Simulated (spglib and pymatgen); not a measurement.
The cell below is in an arbitrary setting: basis, origin, orientation and order of atoms are not standard.

```
CELL_PARAMETERS angstrom
      0.00000     0.00000    10.58909
     -8.77172     0.00000     0.00000
     -8.77172    -2.84410   -10.58909
ATOMIC_POSITIONS crystal
  O  0.70242 0.48399 0.34964
  O  0.39686 0.90126 0.34964
  O  0.27561 0.31940 0.34964
  O  0.27561 0.71080 0.84964
  O  0.39686 0.12894 0.84964
  O  0.93326 0.62894 0.84964
  O  0.93326 0.40126 0.34964
  O  0.98427 0.09563 0.34964
  O  0.05451 0.81940 0.34964
  O  0.62770 0.98399 0.34964
  O  0.98427 0.93457 0.84964
  O  0.34585 0.43457 0.84964
  O  0.70242 0.54621 0.84964
  O  0.34585 0.59563 0.34964
  O  0.62770 0.04621 0.84964
  O  0.05451 0.21080 0.84964
  V  0.01252 0.61274 0.34964
  V  0.53886 0.47336 0.84964
  V  0.31760 0.91746 0.84964
  V  0.79126 0.97336 0.84964
  V  0.31760 0.11274 0.34964
  V  0.53886 0.55684 0.34964
  V  0.01252 0.41746 0.84964
  V  0.79126 0.05684 0.34964
```

What is the symmetry of this crystal? Give space group, standard cell and sites.

Orthorhombic, point group mmm, Pearson symbol oP24; the primitive cell holds 24 atoms. Sites, in one of the equivalent choices of origin:

Space group Pnma (No. 62); a = 8.7717 Å, b = 2.8441 Å, c = 10.5891 Å, α = β = γ = 90.00°

| atom | site | symmetry | x | y | z |
|---|---|---|---|---|---|
| V | 4c | .m. | 0.0417 | 0.7500 | 0.3762 |
| V | 4c | .m. | 0.4024 | 0.2500 | 0.4025 |
| O | 4c | .m. | 0.1957 | 0.2500 | 0.3606 |
| O | 4c | .m. | 0.1138 | 0.2500 | 0.0182 |
| O | 4c | .m. | 0.0311 | 0.2500 | 0.7874 |
| O | 4c | .m. | 0.4195 | 0.2500 | 0.0692 |

Coordinates from mp-1190609 of the Materials Project (computed, not measured). By spglib and pymatgen, symprec 0.01 Å.
